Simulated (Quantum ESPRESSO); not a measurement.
```
CELL_PARAMETERS angstrom
      0.00000     4.34565     4.34565
      4.34565     0.00000     4.34565
      4.34565     4.34565     0.00000
ATOMIC_POSITIONS crystal
  Rb 0.25000 0.25000 0.25000
  Rb 0.75000 0.75000 0.75000
  Li 0.50000 0.50000 0.50000
  Tl 0.00000 0.00000 0.00000
  F  0.25371 0.25371 0.74629
  F  0.74629 0.74629 0.25371
  F  0.74629 0.25371 0.25371
  F  0.25371 0.74629 0.74629
  F  0.25371 0.74629 0.25371
  F  0.74629 0.25371 0.74629
```
The geometry is a computed Materials Project entry, not a measured one. It is Rb2LiTlF6 in Fm-3m; whether this form has been observed was not checked. Stability against distortions was not tested.

A lattice sum over point charges, one formal value an element (Rb +1, Li +1, Tl +3, F -1), with no Sternheimer factor, costs far less than a self-consistent run. Taken along the main axis of each site's self-consistent tensor, it gives:

| site | V along that axis, point charges (a.u.) |
|---|---|
| F (atoms 5, 6, 7, 8, 9, 10) | 0.075 |

Question: How do the values of PBE PAW (JTH datasets; density from pw.x of a modified build of Quantum ESPRESSO, gradients reconstructed from it by a script) compare?

Answer: 
| site | Vzz, PAW (a.u.) | PAW over point charges |
|---|---|---|
| F | 1.146 | 15 |
  Cores are frozen. Against all-electron runs on small test molecules, this scheme's |Vzz| missed by −6 to +4 % (−29 % in KF) on F.
